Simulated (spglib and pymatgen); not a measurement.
The cell below is in an arbitrary setting: basis, origin, orientation and order of atoms are not standard.

```xyz
32
Lattice="1.2549 -9.3757 2.8819 1.8597 -2.2312 -8.0660 5.1493 -0.7552 -4.6966" Properties=species:S:1:pos:R:3 pbc="T T T"
Be     3.4672    -5.8687    -4.7992
Be     4.6967   -10.2864    -2.7417
Be     5.5325    -8.1741    -2.1919
Be     2.2174    -4.6922    -6.3856
Na     2.6889    -8.2010    -2.8399
Na     3.0989    -7.5187     0.2591
Na     7.1303   -10.9419    -5.1927
Na     2.5016    -3.3156    -3.8300
Na     1.3233    -5.0140     0.7112
Na     6.2304    -6.3762    -6.9126
Na     2.9957    -2.3599    -8.3450
Na     4.6035    -4.9399    -8.9689
O      0.6853    -2.5583     0.1153
O      5.0048    -7.2594    -8.7464
O      3.6217    -4.3806    -5.5354
O      4.6264    -7.0920    -1.4328
O      6.1435    -4.5076   -10.6480
O      4.4707    -2.5296   -10.0917
O      6.3632    -8.7865    -5.7898
O      5.4386    -9.6351    -1.3937
O      3.7428    -9.2215    -5.9255
O      4.7906    -8.8255    -3.5399
O      7.2122    -6.9355   -10.3461
O      4.3479    -1.9928    -6.3826
O      3.1396    -5.7713    -3.2341
O      5.8291    -4.0567    -7.1351
O      4.6904    -6.8085    -5.2335
O      3.1967   -10.7151    -2.3774
Si     4.9259    -3.4621    -5.9377
Si     4.0483    -5.6228    -1.8778
Si     4.9356    -8.4271    -5.1295
Si     5.8983    -2.8890   -10.7520
```

### Question
Find the space group, the conventional cell and the occupied Wyckoff positions.

### Answer
Monoclinic, point group 2/m, Pearson symbol mP32; the primitive cell holds 32 atoms. Sites, in one of the equivalent choices of origin:

Space group P2₁/c (No. 14); a = 7.010 Å, b = 4.935 Å, c = 9.889 Å, α = γ = 90.00°, β = 90.01°

| atom | site | symmetry | x | y | z |
|---|---|---|---|---|---|
| Na | 4e | 1 | 0.0020 | 0.7914 | 0.1096 |
| Na | 4e | 1 | 0.2657 | 0.3169 | 0.1408 |
| Be | 4e | 1 | 0.4987 | 0.3415 | 0.4122 |
| Si | 4e | 1 | 0.7234 | 0.3439 | 0.1578 |
| O | 4e | 1 | 0.5624 | 0.1677 | 0.0746 |
| O | 4e | 1 | 0.3133 | 0.1633 | 0.3796 |
| O | 4e | 1 | 0.0584 | 0.7642 | 0.3755 |
| O | 4e | 1 | 0.3172 | 0.7933 | 0.1808 |

The structure is the DFT-relaxed one (GGA, GGA+U or r2SCAN) of Materials Project entry mp-17183. Worked out with spglib and pymatgen to 0.01 Å.
